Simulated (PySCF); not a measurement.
p-xylylene (C8H8), SMILES c1cc(=C)ccc1=C.

The structure is a stationary point at PBE-D3(BJ)/def2-SVP.

Calculation: TDA-PBE/def2-SVPD run with PySCF.

Vertical excitations. The molecule is in vacuum. State labels are in the subgroup D2h.

Computed excitation energies, oscillator strengths and character:
```tsv
state	symmetry	energy (eV)	λ (nm)	f	main pairs
S1	B3g	3.90	318	0.000	HOMO→LUMO+1 54 %, HOMO−1→LUMO 46 %
S2	B3g	4.46	278	0.000	HOMO−1→LUMO 51 %, HOMO→LUMO+1 44 %
S3	B1u	4.57	272	0.901	HOMO→LUMO 74 %, HOMO−1→LUMO+1 19 %
S4	Ag	5.03	246	0.000	HOMO→LUMO+2 53 %, HOMO−2→LUMO 47 %
S5	B1g	5.21	238	0.000	HOMO−3→LUMO 100 %
S6	B3u	5.38	230	0.002	HOMO→LUMO+3 100 %
T1	B1u	1.76	704	0	HOMO→LUMO 99 %
T2	B3g	3.42	362	0	HOMO−1→LUMO 60 %, HOMO→LUMO+1 39 %
```
Triplets are in the Tamm–Dancoff approximation.
